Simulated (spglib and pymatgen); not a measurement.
```cif
data_La16Sb8Sn4
_chemical_formula_sum 'La16 Sn4 Sb8'
_space_group_name_H-M_alt 'I-42d'
_space_group_IT_number 122
_space_group_name_Hall 'I -4 2bw'
_cell_length_a 9.75656
_cell_length_b 9.75656
_cell_length_c 9.77044
_cell_angle_alpha 90.000
_cell_angle_beta 90.000
_cell_angle_gamma 90.000
loop_
_atom_site_label
_atom_site_type_symbol
_atom_site_symmetry_multiplicity
_atom_site_Wyckoff_symbol
_atom_site_fract_x
_atom_site_fract_y
_atom_site_fract_z
_atom_site_occupancy
La1 La 16 e 0.32050 0.06877 0.05401 1
Sn1 Sn 4 a 0.00000 0.00000 0.00000 1
Sb1 Sb 8 d 0.25000 0.12448 0.37500 1
```

Question: How many optical modes are there at Γ, of which symmetry, and which show in IR and Raman spectra?

Answer: Point group -42m, 14 atoms in the primitive cell, 42 modes. Γ = 4A1 + 5A2 + 5B1 + 6B2 + 11E. Acoustic: B2 + E. IR active: 5B2 + 10E. Raman active: 4A1 + 5B1 + 5B2 + 10E. Silent: 5A2. (Labels as in phonopy's character tables, standard setting.)

The structure is the DFT-relaxed one (GGA, GGA+U or r2SCAN) of Materials Project entry mp-1223181. Worked out with spglib and pymatgen to 0.01 Å.
